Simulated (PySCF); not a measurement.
Gas-phase reaction: 2 SiH2(NH2)2 = N2H2 + 2 SiH2 + 2 NH3

Computed with PySCF (xtb for GFN2) and rigid-rotor harmonic-oscillator thermochemistry at 1 bar. † marks an energy on the PBE0/def2-TZVP geometry and frequencies; other levels use their own. MP2 and CCSD(T) freeze the core. All species are closed-shell singlets. No R ln 2 is added for the mirror-image form of SiH2(NH2)2. SiH2(NH2)2: computed as isolated molecules; such fragments, hydroxides, amides, oligomers or adducts are transient or little studied in the gas. MP2 isn't extrapolated to the basis-set limit; its ΔH°(298 K) is 920.6 kJ in def2-SVP and 995.9 kJ in def2-TZVPP. CCSD(T) isn't extrapolated to the basis-set limit; its ΔH°(298 K) is 841.6 kJ in def2-SVP and 922.1 kJ in def2-TZVPP. The harmonic model lacks anharmonicity and excited electronic states, which grow with temperature; levels with a mode under 35 cm⁻¹ are left out. Internal rotation in SiH2(NH2)2 is treated as a harmonic vibration of one conformer, which makes the entropy rough.

ΔH° and ΔS° at 298 K: CCSD(T)/def2-TZVPP† 922 kJ, 438 J/K; GFN2-xTB 946 kJ, 436 J/K; MP2/def2-SVP† 921 kJ, 438 J/K.

Task: With the heat capacities included, give log10 K (1 bar) at 600, 800, 1000, 2000, 2500 K from CCSD(T)/def2-TZVPP†, GFN2-xTB, MP2/def2-SVP†.

Result: 
| T (K) | CCSD(T)/def2-TZVPP† | GFN2-xTB | MP2/def2-SVP† |
|---|---|---|---|
| 600 | -57.6 | -59.8 | -57.5 |
| 800 | -37.8 | -39.5 | -37.7 |
| 1000 | -26.0 | -27.4 | -26.0 |
| 2000 | -3.1 | -3.9 | -3.1 |
| 2500 | 1.2 | 0.5 | 1.3 |
